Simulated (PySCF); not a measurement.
Homolysis of single bonds, series Al CH3-NH2. Gas-phase values, no solvent. Strings in code marks are SMILES.

The highest occupied spin orbital from two functionals at the same geometries (B3LYP-D3(BJ)/def2-TZVP), both in PySCF: PBE-D3(BJ)/def2-TZVP and TPSSh-D3(BJ)/def2-TZVP. 

| species | PBE-D3(BJ)/def2-TZVP (eV) |
|---|---|
| radical fragment (`[CH3]`) | -5.38 |
| radical fragment (`[CH3][Al][CH3]`) | -4.02 |
| radical fragment (`[NH2]`) | -7.05 |
| radical fragment (`[NH2][Al][NH2]`) | -4.46 |

### Question
What does TPSSh-D3(BJ)/def2-TZVP give for each?

### Answer

- radical fragment (`[CH3]`): -6.06
- radical fragment (`[CH3][Al][CH3]`): -4.54
- radical fragment (`[NH2]`): -7.83
- radical fragment (`[NH2][Al][NH2]`): -4.97
Over these rows, drawn at random from the members with no instability flagged (it was tested for open shells, ions and some series alone), PBE minus TPSSh-D3(BJ): mean +0.62 eV, from +0.51 eV to +0.78 eV.
